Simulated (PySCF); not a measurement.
Gas-phase reaction: GaCl₃ + 2 H₂O → GaH₂Cl + 2 HOCl

Method: PySCF energies plus ideal-gas RRHO corrections (1 bar). † marks an energy on the PBE0/def2-TZVP geometry and frequencies. CCSD(T) freezes the core. All species are closed-shell singlets. B3LYP is the form with VWN-RPA correlation. Ga: all electrons, no relativistic terms. GaH₂Cl: computed as isolated molecules; such fragments, hydroxides, amides, oligomers or adducts are transient or little studied in the gas. CCSD(T) isn't extrapolated to the basis-set limit; its ΔH°(298 K) is 717.9 kJ in def2-SVP and 706.3 kJ in def2-TZVPP. The harmonic model lacks anharmonicity and excited electronic states, which grow with temperature; levels with a mode under 35 cm⁻¹ are left out.

ΔH° and ΔS° at 298 K: B3LYP/def2-TZVP† 663 kJ, 34 J/K; BLYP/def2-TZVP† 632 kJ, 34 J/K; CCSD(T)/def2-TZVPP† 706 kJ, 34 J/K.

With the heat capacities included, give log10 K (1 bar) at 500, 1200, 1400, 2000, 2500 K from B3LYP/def2-TZVP†, BLYP/def2-TZVP†, CCSD(T)/def2-TZVPP†.


```tsv
T (K)	B3LYP/def2-TZVP†	BLYP/def2-TZVP†	CCSD(T)/def2-TZVPP†
500	-67.5	-64.3	-72.1
1200	-27.3	-25.9	-29.2
1400	-23.1	-22.0	-24.8
2000	-15.7	-14.9	-16.8
2500	-12.2	-11.5	-13.1
```
